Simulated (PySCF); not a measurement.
Gas-phase reaction: 2 SiOCl2 + 2 SiH ⇌ Si2O2 + 2 SiHCl2

Computed with PySCF and rigid-rotor harmonic-oscillator thermochemistry at 1 bar. † marks an energy on the PBE0/def2-TZVP geometry and frequencies; other levels use their own. MP2 and CCSD(T) freeze the core. 6-31G* has spherical d functions here. Open shells (unrestricted): SiH (multiplicity 2, electronic degeneracy 4), SiHCl2 (multiplicity 2); the rest are closed-shell singlets. Spin-orbit splitting is ignored; it lowers the true energy and changes the entropy of SiH. B3LYP is the form with VWN-RPA correlation. SiOCl2, Si2O2, SiHCl2: computed as isolated molecules; such fragments, hydroxides, amides, oligomers or adducts are transient or little studied in the gas. MP2 isn't extrapolated to the basis-set limit; its ΔH°(298 K) is -503.6 kJ in def2-SVP and -536.4 kJ in def2-TZVPP. CCSD(T) isn't extrapolated to the basis-set limit; its ΔH°(298 K) is -498.7 kJ in def2-SVP and -522.8 kJ in def2-TZVPP. The harmonic model lacks anharmonicity and excited electronic states, which grow with temperature; levels with a mode under 35 cm⁻¹ are left out.

ΔH° and ΔS° at 298 K: B3LYP/6-31G* -529 kJ, -135 J/K; BLYP/def2-TZVP† -496 kJ, -136 J/K; CCSD(T)/def2-SVP† -499 kJ, -136 J/K; MP2/def2-SVP† -504 kJ, -136 J/K.

Task: With the heat capacities included, give log10 K (1 bar) at 600, 800, 1400, 2000, 2500 K from B3LYP/6-31G*, BLYP/def2-TZVP†, CCSD(T)/def2-SVP†, MP2/def2-SVP†.

Result: 
```json
[
 {"T (K)": "600", "B3LYP/6-31G*": "38.9", "BLYP/def2-TZVP†": "36.0", "CCSD(T)/def2-SVP†": "36.2", "MP2/def2-SVP†": "36.7"},
 {"T (K)": "800", "B3LYP/6-31G*": "27.4", "BLYP/def2-TZVP†": "25.2", "CCSD(T)/def2-SVP†": "25.4", "MP2/def2-SVP†": "25.7"},
 {"T (K)": "1400", "B3LYP/6-31G*": "12.6", "BLYP/def2-TZVP†": "11.3", "CCSD(T)/def2-SVP†": "11.4", "MP2/def2-SVP†": "11.6"},
 {"T (K)": "2000", "B3LYP/6-31G*": "6.7", "BLYP/def2-TZVP†": "5.8", "CCSD(T)/def2-SVP†": "5.9", "MP2/def2-SVP†": "6.0"},
 {"T (K)": "2500", "B3LYP/6-31G*": "4.0", "BLYP/def2-TZVP†": "3.3", "CCSD(T)/def2-SVP†": "3.3", "MP2/def2-SVP†": "3.4"}
]
```
